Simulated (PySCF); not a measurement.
B(H)(Br)(Et) (C2H6BBr), SMILES CCBBr.

Coordinates come from a PBE0-D3(BJ)/def2-SVP optimisation. Other conformers were not sampled.

All values below come from PBE/def2-TZVP run with PySCF.

Gas-phase values at a fixed geometry.

The total energy is -2678.34568 hartree. The highest occupied level is -6.67 eV, the lowest empty level comes out as -2.37 eV and the orbital gap comes out as 4.29 eV. The dipole moment comes out as 1.35 D and the quadrupole, principal values (traceless, Buckingham form, about the centre of nuclear charge) is -1.62, 0.20, 1.42 D·Å. The mean static polarisability is 61.1 bohr³ (9.05 Å³) and the polarisability, principal values is 48.3, 54.1, 80.9 bohr³.
